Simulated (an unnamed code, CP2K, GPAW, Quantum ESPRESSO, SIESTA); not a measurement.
# HgRuO3 (P1, 5 atoms in the cell) computed with different codes at matched settings

Self-consistent single point.

```
CELL_PARAMETERS angstrom
      3.94433     0.00000     0.00000
      0.00000     3.94433     0.00000
      0.00000     0.00000     3.94433
ATOMIC_POSITIONS crystal
  Hg 0.02045 0.01935 0.02356
  Ru 0.50266 0.48474 0.50720
  O  0.48096 0.51607 0.99138
  O  0.00968 0.49085 0.48802
  O  0.48626 0.98899 0.48985
```

All programs got the same cell, k-point mesh and kind of occupations (in the unnamed code's words: kpoints.mp_grid.grid = 5 5 5; scf.occupations.method = fermi_dirac; scf.occupations.width = 0.136 eV); potentials, basis and cutoffs are each program's usual ones.

```json
[
 {"code": "CP2K", "model": "PBEsol, GPW, DZVP-MOLOPT-SR-GTH basis, GTH-PBE potentials (GTH_POTENTIALS)", "pressure (GPa)": "-6.28", "largest force (eV/Å)": "0.667", "cutoff": "grid 500 Ry"},
 {"code": "SIESTA", "model": "GGA PBEsol, numerical atomic orbitals TZP, PseudoDojo PBEsol standard norm-conserving potentials (rewritten from UPF to PSML)", "pressure (GPa)": "-11.03", "largest force (eV/Å)": "0.701", "cutoff": "grid 300 Ry"},
 {"code": "Quantum ESPRESSO", "model": "PBEsol, GBRV 1.5 ultrasoft (PBESOL) pseudopotentials", "pressure (GPa)": "-8.41", "largest force (eV/Å)": "0.630", "cutoff": "40 Ry"},
 {"code": "unnamed code", "model": "PBEsol, PAW files made with PBE", "pressure (GPa)": "-9.07", "largest force (eV/Å)": "0.617", "cutoff": "default"},
 {"code": "GPAW", "model": "PBEsol, GPAW PAW datasets PBEsol (made by gpaw-setup)", "pressure (GPa)": "–", "largest force (eV/Å)": "0.588", "cutoff": "950 eV"}
]
```

Size of the force on each atom (eV/Å): Sizes of forces hide their directions.

```csv
code,Hg1,Ru2,O3,O4,O5
CP2K,0.412,0.667,0.457,0.620,0.202
SIESTA,0.247,0.657,0.473,0.701,0.177
Quantum ESPRESSO,0.371,0.630,0.447,0.594,0.252
unnamed code,0.357,0.617,0.432,0.585,0.248
GPAW,0.348,0.588,0.400,0.558,0.254
```

A dash marks a value that a program does not give, or that is left out as unsure.

The spread over the programs that give each value: pressure within 4.75 GPa; largest force within 0.113 eV/Å.

The starting cell comes from a database of computed structures (which also holds hypothetical and non-ambient phases and stackings), without a prior relaxation at this level. Its atoms were displaced at random from the sites of space group no. 221. On the unnamed code's run: Spin-orbit coupling is off. Spin polarisation is off. In the base run, with a pressure of about -9 GPa the cell is away from its equilibrium volume at this level.

Q: Why do the programs differ, and what cannot be compared?

A: Differences of this kind can come from the potentials, where these differ, and from what each basis and cutoff leave unconverged. The valence holds different numbers of electrons (CP2K 46, SIESTA 54, Quantum ESPRESSO 46, the unnamed code 54, GPAW 52). The zero of total energies and Fermi levels follows the potentials and each program's conventions, so they are not compared here. CP2K and SIESTA use small atom-centred bases, whose incompleteness enters pressures, forces and empty levels differently from a plane-wave cutoff. The unnamed code's pressure is given at a fixed set of plane waves, as the other plane-wave codes print theirs; with its correction for the finite basis it is -8.59 GPa (the shift of 0.47 GPa shows how far the cutoff is from converged). The pressure of GPAW is left out: its cutoff lies under the one at which its stress was checked. In the pressure, CP2K (by 2.46) and SIESTA (by 2.29) lie more than 1 GPa from the median of the plane-wave programs. In the force vectors, CP2K (by 0.129) and SIESTA (by 0.255) lie more than 0.08 eV/Å from the median of the plane-wave programs.

Left out of this page: ABINIT and FLEUR (stopped by limits of time or memory).

Keys are those of the unnamed code.
